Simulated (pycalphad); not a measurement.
Source of the numbers: pycalphad with the COST 507 light-alloy database (1999); pressure 1 atm. The data set is of 1999 and partly superseded. Amounts are mole fractions of atoms.

Give the equilibrium state of Sn-3.443Zn (wt.%) at 400 K.

bct (Sn), fraction 0.943, with 0.21 Zn wt.%; hcp (Zn), fraction 0.057, with 99.98 Zn wt.%.

Give the equilibrium state of Sn-3.443Zn (wt.%) at 480 K.


```
T = 480.00 K, P = 101325 Pa, N = 1 mol of atoms
G = -25684 J/mol, H = 10060 J/mol, S = 74.47 J/(mol K)  (SER reference)
chemical potentials (J/mol): Sn -25890, Zn -22496
phase             fraction      x(Sn)      x(Zn)
LIQUID              0.6044     0.9023     0.0977
BCT_A5              0.3956     0.9956     0.0044
```

BCT_A5 is bct (Sn).
